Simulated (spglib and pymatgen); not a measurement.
Simulated powder pattern, Co Kα, λ = 1.79026 Å (kinematic, ideal powder, no thermal factors, no anomalous dispersion; the 14 strongest lines at most, above 1 %, up to 2θ = 90°):

```csv
2θ (°),I/Imax (%)
16.65,20
18.85,51
30.81,41
32.57,64
35.78,100
37.36,52
38.23,43
40.64,32
43.91,22
47.85,19
51.78,22
52.56,20
53.15,36
58.51,48
```

### Question
To which candidate does the pattern belong?
A) SeO2, P4₂/mbc (No. 135), a = b = 8.3719 Å, c = 5.0826 Å, α = β = γ = 90.00°
B) NiSe2, Pnnm (No. 58), a = 4.8922 Å, b = 5.9887 Å, c = 3.6499 Å, α = β = γ = 90.00°
C) Sb2Se3, Pnma (No. 62), a = 12.3621 Å, b = 4.0016 Å, c = 11.7136 Å, α = β = γ = 90.00°
D) Sb2S3, Pnma (No. 62), a = 11.8001 Å, b = 3.8447 Å, c = 11.3671 Å, α = β = γ = 90.00°

### Answer
C, Sb2Se3, Pnma (No. 62), a = 12.3621 Å, b = 4.0016 Å, c = 11.7136 Å, α = β = γ = 90.00°

Other candidates: NiSe2, DFT-relaxed, Materials Project mp-1071078; Sb2S3, DFT-relaxed, Materials Project mp-2809; SeO2, DFT-relaxed, Materials Project mp-726.

Structure: Materials Project mp-2160, relaxed with DFT. By spglib and pymatgen, symprec 0.01 Å.
